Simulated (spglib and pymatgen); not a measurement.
Space group Cm (No. 8); a = 9.451 Å, b = 5.490 Å, c = 5.534 Å, α = γ = 90.00°, β = 125.56°

| atom | site | symmetry | x | y | z |
|---|---|---|---|---|---|
| Mo | 2a | m | 0.0105 | 0.5000 | 0.4965 |
| W | 2a | m | 0.0106 | 0.0000 | 0.9953 |
| O | 4b | 1 | 0.0004 | 0.2546 | 0.1981 |
| O | 4b | 1 | 0.4984 | 0.2488 | 0.6994 |
| O | 2a | m | 0.2510 | 0.0000 | 0.1924 |
| O | 2a | m | 0.2492 | 0.5000 | 0.6959 |

### Question
Which lines does a powder of this crystal give with Fe Kα radiation (λ = 1.93735 Å)?

### Answer
Simulated powder pattern, Fe Kα, λ = 1.93735 Å (kinematic, ideal powder, no thermal factors, no anomalous dispersion; the 30 strongest lines at most, above 1 %, up to 2θ = 90°):

```json
[
 {"2θ (°)": "24.85", "I/Imax (%)": "4.8", "hkl": "(001)"},
 {"2θ (°)": "24.97", "I/Imax (%)": "4.7", "hkl": "(-2 0 1)"},
 {"2θ (°)": "25.04", "I/Imax (%)": "8.9", "hkl": "(110)"},
 {"2θ (°)": "28.78", "I/Imax (%)": "100", "hkl": "(-1 1 1)"},
 {"2θ (°)": "29.19", "I/Imax (%)": "49", "hkl": "(200)"},
 {"2θ (°)": "40.99", "I/Imax (%)": "13", "hkl": "(-2 0 2)"},
 {"2θ (°)": "41.33", "I/Imax (%)": "12", "hkl": "(020)"},
 {"2θ (°)": "41.38", "I/Imax (%)": "25", "hkl": "(111)"},
 {"2θ (°)": "41.53", "I/Imax (%)": "24", "hkl": "(-3 1 1)"},
 {"2θ (°)": "50.98", "I/Imax (%)": "4.9", "hkl": "(002)"},
 {"2θ (°)": "51.23", "I/Imax (%)": "4.1", "hkl": "(-4 0 2)"},
 {"2θ (°)": "51.39", "I/Imax (%)": "7.6", "hkl": "(220)"},
 {"2θ (°)": "59.61", "I/Imax (%)": "19", "hkl": "(-2 2 2)"},
 {"2θ (°)": "60.52", "I/Imax (%)": "9.2", "hkl": "(400)"},
 {"2θ (°)": "67.28", "I/Imax (%)": "9.2", "hkl": "(-3 1 3)"},
 {"2θ (°)": "67.63", "I/Imax (%)": "9.3", "hkl": "(022)"},
 {"2θ (°)": "67.77", "I/Imax (%)": "9.4", "hkl": "(-1 3 1)"},
 {"2θ (°)": "67.84", "I/Imax (%)": "9.4", "hkl": "(-4 2 2)"},
 {"2θ (°)": "68.27", "I/Imax (%)": "9.1", "hkl": "(311)"},
 {"2θ (°)": "68.48", "I/Imax (%)": "9.2", "hkl": "(-5 1 1)"},
 {"2θ (°)": "74.82", "I/Imax (%)": "5.4", "hkl": "(-1 1 3)"},
 {"2θ (°)": "75.13", "I/Imax (%)": "5.1", "hkl": "(-5 1 3)"},
 {"2θ (°)": "75.39", "I/Imax (%)": "5.0", "hkl": "(131)"},
 {"2θ (°)": "75.49", "I/Imax (%)": "4.8", "hkl": "(-3 3 1)"},
 {"2θ (°)": "75.50", "I/Imax (%)": "2.5", "hkl": "(202)"},
 {"2θ (°)": "75.91", "I/Imax (%)": "2.4", "hkl": "(-6 0 2)"},
 {"2θ (°)": "75.94", "I/Imax (%)": "4.8", "hkl": "(420)"},
 {"2θ (°)": "88.88", "I/Imax (%)": "2.9", "hkl": "(-4 0 4)"},
 {"2θ (°)": "89.78", "I/Imax (%)": "3.3", "hkl": "(040)"},
 {"2θ (°)": "89.92", "I/Imax (%)": "5.9", "hkl": "(222)"}
]
```

Coordinates from mp-1397292 of the Materials Project (computed, not measured). Worked out with spglib and pymatgen to 0.01 Å.
